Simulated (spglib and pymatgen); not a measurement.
Space group Cmcm (No. 63); a = 12.737 Å, b = 7.461 Å, c = 9.333 Å, α = β = γ = 90.00°

```csv
atom,site,symmetry,x,y,z
Y,8g,..m,0.3393,0.3326,0.2500
Al,4c,m2m,0.0000,0.1250,0.2500
Al,8f,m..,0.0000,0.6678,0.0420
Al,8g,..m,0.1073,0.4460,0.2500
Al,16h,1,0.1684,0.1667,0.0708
Co,4a,2/m..,0.0000,0.0000,0.0000
Co,8e,2..,0.3292,0.0000,0.0000
```

Primitive lattice vectors (Å):
```
 6.3686  -3.7306   0.0000
 6.3686   3.7306   0.0000
 0.0000   0.0000   9.3327
```

Problem. Compute the reciprocal basis b1, b2, b3 (a_i·b_j = 2π δ_ij).

Solution. rows in 1/Å:
```
 0.4933  -0.8421   0.0000
 0.4933   0.8421   0.0000
 0.0000   0.0000   0.6732
```

Zone volume 0.5593 Å⁻³.

Problem. Reduce the Γ-centred 5×5×4 Monkhorst–Pack mesh by symmetry and time reversal: how many points are left?

Solution. 27 of 100.

Coordinates from mp-11486 of the Materials Project (computed, not measured). By spglib and pymatgen, symprec 0.01 Å.
